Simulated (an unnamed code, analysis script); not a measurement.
# Fixed-spin-moment curve of FeGe2, part 2 of 2

Is FeGe2 magnetic, nearly magnetic or plainly paramagnetic? E(M) and M(B) tell.

unnamed code; PBE, PAW set soft_2.

So far. Step 6 (Total moment fixed at 0.706 μB): The energy is -90.3 meV from the state without spin, and the largest site carries 0.516 μB.

## (7) Total moment fixed at 1.765 μB

Level of this step: unnamed-code DFT, collinear, total moment fixed by two Fermi levels; PBE, PAW default (unnamed code).

Contents of input.yaml:

```yaml
crystal:
  lattice:
    - [-2.9595565636, 2.9595565636, 2.45140301]
    - [2.9595565636, -2.9595565636, 2.45140301]
    - [2.9595565636, 2.9595565636, -2.45140301]
  atoms:
    - { symbol: Fe, position: [0.75, 0.75, 0.0], spin: 0.8825 }
    - { symbol: Fe, position: [0.25, 0.25, 0.0], spin: 0.8825 }
    - { symbol: Ge, position: [0.15489261, 0.65489261, 0.80978522] }
    - { symbol: Ge, position: [0.34510739, 0.15489261, 0.5] }
    - { symbol: Ge, position: [0.65489261, 0.84510739, 0.5] }
    - { symbol: Ge, position: [0.84510739, 0.34510739, 0.19021478] }
magnetization:
  spin_polarized: true
  initial_magnetization: 1.765
  spin_locking: { lock_magnetization: hard }
kpoints:
  mp_grid: { grid: [10, 10, 10] }
hamiltonian:
  xc: pbe
scf:
  occupations: { method: fermi_dirac, width: 0.05 }
  max_iter: 120
  convergence: { dr2_threshold: 1.0e-08 }
basis:
  ecutwfc: 420.0
```

Command:

```sh
dft run input.yaml --threads 1 --pin off --max-ram 2560MiB --backend cpu --events-out ev --progress --plain --runs-dir out
```

Numbers of over 12 decimals in the logs are rounded to 6 here.

What it wrote:

```text
[...]
Crystal: 6 atoms, lattice volume = 85.887 Å³
Basis set: ecut = 420 eV, 1657 PW (Γ)
Bands: 54, of which v1, the nominal top of the filled ones, is band 44 counted from 1 (43 counted from 0)
Symmetry: 16 space group operations
[...]
k-points: 102 of 1000
[...]
Starting moments: Σ|m| = 1.765 μB on 2 of 6 sites
[...]
Per-site moments (μB) at R_I (Å): [(1.060562, 1.011203741625), (1.060562, 1.011203741625), (-0.050128, 1.052939), (-0.050128, 1.052939), (-0.050128, 1.052939), (-0.050128, 1.052939)]
Free energy (F): -26141.219663 eV
[...]
Internal energy: -26141.194494 eV  (E = F + TS)
E sigma→0 (E₀):  -26141.207078 eV
Entropy (-TS):   -0.025169 eV (-4.195 meV/atom)
Fermi energy:    15.128862 (↑ 14.993403, ↓ 15.264320) eV
[...]
[key lines of the parts left out:]
SCF converged after 13 iterations
Magnetization: 1.7650 μB (44.8825 up, 43.1175 down)
```

The job ended after 66 s (1 thread of Arm Neoverse V2, shared host; peak memory 0.83 GiB).

The energy is -306 meV from the state without spin, and the largest site carries 1.06 μB.

## (8) Total moment fixed at 3.177 μB

input.yaml, the sections that differ from step 7:

```yaml
crystal:
  lattice:
    - [-2.9595565636, 2.9595565636, 2.45140301]
    - [2.9595565636, -2.9595565636, 2.45140301]
    - [2.9595565636, 2.9595565636, -2.45140301]
  atoms:
    - { symbol: Fe, position: [0.75, 0.75, 0.0], spin: 1.5885 }
    - { symbol: Fe, position: [0.25, 0.25, 0.0], spin: 1.5885 }
    - { symbol: Ge, position: [0.15489261, 0.65489261, 0.80978522] }
    - { symbol: Ge, position: [0.34510739, 0.15489261, 0.5] }
    - { symbol: Ge, position: [0.65489261, 0.84510739, 0.5] }
    - { symbol: Ge, position: [0.84510739, 0.34510739, 0.19021478] }
magnetization:
  spin_polarized: true
  initial_magnetization: 3.177
  spin_locking: { lock_magnetization: hard }
# kpoints, hamiltonian, scf, basis: as in step 7
```

What it wrote:

```text
[...]
Crystal: 6 atoms, lattice volume = 85.887 Å³
Basis set: ecut = 420 eV, 1657 PW (Γ)
Bands: 55, of which v1, the nominal top of the filled ones, is band 44 counted from 1 (43 counted from 0)
Symmetry: 16 space group operations
[...]
k-points: 102 of 1000
[...]
Starting moments: Σ|m| = 3.177 μB on 2 of 6 sites
[...]
Per-site moments (μB) at R_I (Å): [(1.646456, 1.011203741625), (1.646456, 1.011203741625), (-0.024937, 1.052939), (-0.024937, 1.052939), (-0.024937, 1.052939), (-0.024937, 1.052939)]
Free energy (F): -26141.205906 eV
[...]
Internal energy: -26141.183856 eV  (E = F + TS)
E sigma→0 (E₀):  -26141.194881 eV
Entropy (-TS):   -0.022050 eV (-3.675 meV/atom)
Fermi energy:    15.162304 (↑ 15.339171, ↓ 14.985437) eV
[...]
[key lines of the parts left out:]
SCF converged after 14 iterations
Magnetization: 3.1770 μB (45.5885 up, 42.4115 down)
```

The job ended after 68 s (1 thread; peak memory 0.83 GiB).

The energy is -292 meV from the state without spin, and the largest site carries 1.65 μB.

5 more runs differ from these in the same keys alone and are tabled below.

## (9) No field, tight threshold

A field gives a second route to the same curve. A thousand tesla shift each spin by 58 meV, and the threshold is tightened so that small induced moments are resolved.

input.yaml, as its differences from that of step 8:

```diff
@@ -6,4 +6,4 @@
   atoms:
-    - { symbol: Fe, position: [0.75, 0.75, 0.0], spin: 1.5885 }
-    - { symbol: Fe, position: [0.25, 0.25, 0.0], spin: 1.5885 }
+    - { symbol: Fe, position: [0.75, 0.75, 0.0], spin: 1.35 }
+    - { symbol: Fe, position: [0.25, 0.25, 0.0], spin: 1.35 }
     - { symbol: Ge, position: [0.15489261, 0.65489261, 0.80978522] }
@@ -14,4 +14,2 @@
   spin_polarized: true
-  initial_magnetization: 3.177
-  spin_locking: { lock_magnetization: hard }
 kpoints:
@@ -23,3 +21,3 @@
   max_iter: 120
-  convergence: { dr2_threshold: 1.0e-08 }
+  convergence: { dr2_threshold: 1.0e-10 }
 basis:
```

What it wrote:

```text
[...]
Crystal: 6 atoms, lattice volume = 85.887 Å³
Basis set: ecut = 420 eV, 1657 PW (Γ)
Bands: 55, of which v1, the nominal top of the filled ones, is band 44 counted from 1 (43 counted from 0)
Symmetry: 16 space group operations
[...]
k-points: 102 of 1000
[...]
Starting moments: Σ|m| = 2.7 μB on 2 of 6 sites
[...]
Per-site moments (μB) at R_I (Å): [(1.350400, 1.011203741625), (1.350400, 1.011203741625), (-0.040590, 1.052939), (-0.040590, 1.052939), (-0.040590, 1.052939), (-0.040590, 1.052939)]
Free energy (F): -26141.266619 eV
[...]
Internal energy: -26141.243071 eV  (E = F + TS)
E sigma→0 (E₀):  -26141.254845 eV
Entropy (-TS):   -0.023548 eV (-3.925 meV/atom)
Fermi energy:    15.155473 eV
[...]
[key lines of the parts left out:]
SCF converged after 15 iterations
Magnetization: 2.4440 μB (45.2220 up, 42.7780 down)
```

Run time: 72 s. Hardware: 1 thread; peak memory 0.86 GiB.

The net moment is 2.44 μB a cell.

## (10) Field of 1500 T

input.yaml, as its differences from that of step 9:

```diff
@@ -14,2 +14,3 @@
   spin_polarized: true
+  magnetic_field: 1500.0
 kpoints:
```

What it wrote:

```text
[...]
Crystal: 6 atoms, lattice volume = 85.887 Å³
Basis set: ecut = 420 eV, 1657 PW (Γ)
Bands: 55, of which v1, the nominal top of the filled ones, is band 44 counted from 1 (43 counted from 0)
Symmetry: 16 space group operations
[...]
k-points: 102 of 1000
[...]
Starting moments: Σ|m| = 2.7 μB on 2 of 6 sites
[...]
Per-site moments (μB) at R_I (Å): [(1.514149, 1.011203741625), (1.514149, 1.011203741625), (-0.032331, 1.052939), (-0.032331, 1.052939), (-0.032331, 1.052939), (-0.032331, 1.052939)]
Free energy (F): -26141.496729 eV
[...]
Internal energy: -26141.475257 eV  (E = F + TS)
E sigma→0 (E₀):  -26141.485993 eV
Entropy (-TS):   -0.021471 eV (-3.579 meV/atom)
Fermi energy:    15.152989 eV
[...]
[key lines of the parts left out:]
SCF converged after 17 iterations
Magnetization: 2.8464 μB (45.4232 up, 42.5768 down)
```

Wall time 79 s (1 thread); peak memory 0.82 GiB.

The net moment is 2.85 μB a cell.

The other 2 runs of this kind were made alike; their results stand in the table below.

## (11) E(M) and M(B)

Energy less the state without spin against total moment:

```csv
total moment (μB/cell),energy less the state without spin (meV/cell)
0.00,0
0.35,-25.8
0.71,-90.3
1.06,-168
1.41,-245
1.76,-306
2.12,-341
2.47,-353
2.82,-338
3.18,-292
```

The field that holds a moment is half the difference of the two Fermi levels over μB.

The field that holds the moment by total moment:

```csv
total moment (μB/cell),field that holds the moment (T)
0.35,-2412
0.71,-3657
1.06,-3869
1.41,-3505
1.76,-2340
2.12,-1176
2.47,99.7
2.82,1405
3.18,3056
```

Site moments:

```csv
total (μB),Fe no. 1 (μB),Fe no. 2 (μB),Ge no. 3 (μB),Ge no. 4 (μB),Ge no. 5 (μB),Ge no. 6 (μB)
0.353,0.2781,0.2781,-0.0252,-0.0252,-0.0252,-0.0252
0.706,0.516,0.516,-0.0412,-0.0412,-0.0412,-0.0412
1.059,0.7147,0.7147,-0.0481,-0.0481,-0.0481,-0.0481
1.412,0.8945,0.8945,-0.0507,-0.0507,-0.0507,-0.0507
1.765,1.061,1.061,-0.0501,-0.0501,-0.0501,-0.0501
2.118,1.216,1.216,-0.0465,-0.0465,-0.0465,-0.0465
2.471,1.361,1.361,-0.04,-0.04,-0.04,-0.04
2.824,1.505,1.505,-0.0328,-0.0328,-0.0328,-0.0328
3.177,1.647,1.647,-0.0249,-0.0249,-0.0249,-0.0249
```

Table of total moment by field:

```csv
field (T),total moment (μB/cell)
0,2.44
300,2.53
600,2.61
1500,2.85
```

Three Landau terms miss the curve as a whole or at its small-moment end, and no Stoner analysis is made here.

## (12) Results

* state of the free run: ferromagnetic
* net moment of the free run: 2.44 μB
* energy of the free run from the state without spin: -353 meV a cell
* lowest of the fixed moments tried: M = 2.471 μB, -353 meV
* dM/dB between 0 and 300 T: 0.274 μB a cell per 1000 T

**Reading.** At this level the system is magnetic: the free run keeps 1.35 μB on the largest site. No other order was typed. Among the fixed moments, E(M) falls 353 meV below the state without spin and is lowest near 2.471 μB on this grid. The field acts on spins alone. The 13 fixed-moment and field runs took 17 min of wall time, added up. Energies are free energies at a smearing of 0.05 eV, and with partly filled levels differences shift, at times strongly, as the smearing goes to zero.

[Logs and program files are shortened in this print: banners, set-up blocks, solver, clock and traceback lines can be left out without a mark of their own.]

[Logs are printed without paths, hosts, clocks, repeated set-up lines and the standing remarks that a program may print on its own settings, such as how far it seeks lower states.]

[Hosts, paths, dates, database ids (printed as entryN), source tags and the programs' standing remarks are cut or masked in the printed files.]
